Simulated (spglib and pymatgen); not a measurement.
## CrP2S7 in C2

Space group C2 (No. 5); a = 8.576 Å, b = 9.483 Å, c = 6.535 Å, α = γ = 90.00°, β = 97.23°

```csv
atom,site,symmetry,x,y,z
Cr,2a,2,0.0000,0.5069,0.0000
P,4c,1,0.1956,0.1508,0.0766
S,4c,1,0.1816,0.6704,0.1701
S,4c,1,0.1422,0.3308,0.2189
S,4c,1,0.3427,0.0271,0.2715
S,2a,2,0.0000,0.0156,0.0000
```

### Question
How many optical modes are there at Γ, of which symmetry, and which show in IR and Raman spectra?

### Answer
Point group 2, 10 atoms in the primitive cell, 30 modes. Γ = 14A + 16B. Acoustic: A + 2B. IR active: 13A + 14B. Raman active: 13A + 14B. Silent: none. (Labels as in phonopy's character tables, standard setting.)

Coordinates from mp-768680 of the Materials Project (computed, not measured). Analysis: spglib and pymatgen, 0.01 Å.
